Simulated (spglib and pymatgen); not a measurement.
Space group I-4 (No. 82); a = 9.9220 Å, b = 9.9220 Å, c = 9.8498 Å, α = 90.00°, β = 90.00°, γ = 90.00°

| atom | site | symmetry | x | y | z |
|---|---|---|---|---|---|
| Ba | 8g | 1 | 0.1916 | 0.0637 | 0.1820 |
| Ba | 8g | 1 | 0.1695 | 0.4231 | 0.0614 |
| P | 8g | 1 | 0.2446 | 0.3693 | 0.3743 |
| P | 2d | -4.. | 0.5000 | 0.0000 | 0.2500 |
| Br | 2b | -4.. | 0.0000 | 0.0000 | 0.5000 |

All Ba atoms are moved by 0.15 Å along [110], the rest is kept.

Problem. What space group results, and how do the sites split?

Solution. Triclinic, point group 1 (order 1, from 4), Pearson symbol aP14. (No energy is implied.) Sites in one of the equivalent settings:

Space group P1 (No. 1); a = b = c = 8.572 Å, α = β = 109.27°, γ = 109.87°

| atom | site | symmetry | x | y | z |
|---|---|---|---|---|---|
| Ba | 1a | 1 | 0.0203 | 0.8924 | 0.2766 |
| Ba | 1a | 1 | 0.2563 | 0.0011 | 0.8935 |
| Ba | 1a | 1 | 0.6371 | 0.7650 | 0.7661 |
| Ba | 1a | 1 | 0.1290 | 0.3843 | 0.1493 |
| Ba | 1a | 1 | 0.7798 | 0.5262 | 0.4287 |
| Ba | 1a | 1 | 0.6489 | 0.2416 | 0.7678 |
| Ba | 1a | 1 | 0.1188 | 0.3725 | 0.6140 |
| Ba | 1a | 1 | 0.4952 | 0.9025 | 0.2750 |
| P | 1a | 1 | 0.0050 | 0.6189 | 0.8754 |
| P | 1a | 1 | 0.8703 | 0.9950 | 0.6139 |
| P | 1a | 1 | 0.7436 | 0.1297 | 0.1246 |
| P | 1a | 1 | 0.3811 | 0.2564 | 0.3861 |
| P | 1a | 1 | 0.2500 | 0.7500 | 0.5000 |
| Br | 1a | 1 | 0.5000 | 0.5000 | 0.0000 |

Coordinates from mp-34034 of the Materials Project (computed, not measured). (spglib and pymatgen; tolerance 0.01 Å.)
